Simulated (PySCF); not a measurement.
Gas-phase reaction: 2 H₂BNH₂ + 4 B ⇌ 6 BH + N₂H₂

Energies from PySCF, thermal terms from the rigid-rotor harmonic-oscillator model, ideal gas at 1 bar. † marks an energy on the PBE0/def2-TZVP geometry and frequencies. CCSD(T) freezes the core. Open shells (unrestricted): B (multiplicity 2, electronic degeneracy 6); the rest are closed-shell singlets. Spin-orbit splitting is ignored; it lowers the true energy and changes the entropy of B. H₂BNH₂: computed as isolated molecules; such fragments, hydroxides, amides, oligomers or adducts are transient or little studied in the gas. CCSD(T) isn't extrapolated to the basis-set limit; its ΔH°(298 K) is 740.7 kJ in def2-SVP and 733.1 kJ in def2-TZVPP. The harmonic model lacks anharmonicity and excited electronic states, which grow with temperature; levels with a mode under 35 cm⁻¹ are left out.

ΔH° and ΔS° at 298 K: CCSD(T)/def2-SVP† 741 kJ, 178 J/K; PBE0/def2-SVP† 875 kJ, 178 J/K; r2SCAN/def2-TZVP† 909 kJ, 178 J/K; LDA/def2-TZVP† 901 kJ, 178 J/K; ωB97M-V/def2-TZVP† 754 kJ, 178 J/K.

Problem. With the heat capacities included, give log10 K (1 bar) at 500, 1200, 1600, 2000, 2500 K from CCSD(T)/def2-SVP†, PBE0/def2-SVP†, r2SCAN/def2-TZVP†, LDA/def2-TZVP†, ωB97M-V/def2-TZVP†.

Solution. 
| T (K) | CCSD(T)/def2-SVP† | PBE0/def2-SVP† | r2SCAN/def2-TZVP† | LDA/def2-TZVP† | ωB97M-V/def2-TZVP† |
|---|---|---|---|---|---|
| 500 | -67.9 | -82.0 | -85.5 | -84.7 | -69.4 |
| 1200 | -22.7 | -28.6 | -30.1 | -29.7 | -23.3 |
| 1600 | -14.8 | -19.2 | -20.3 | -20.0 | -15.3 |
| 2000 | -10.1 | -13.6 | -14.5 | -14.3 | -10.5 |
| 2500 | -6.4 | -9.2 | -10.0 | -9.8 | -6.7 |
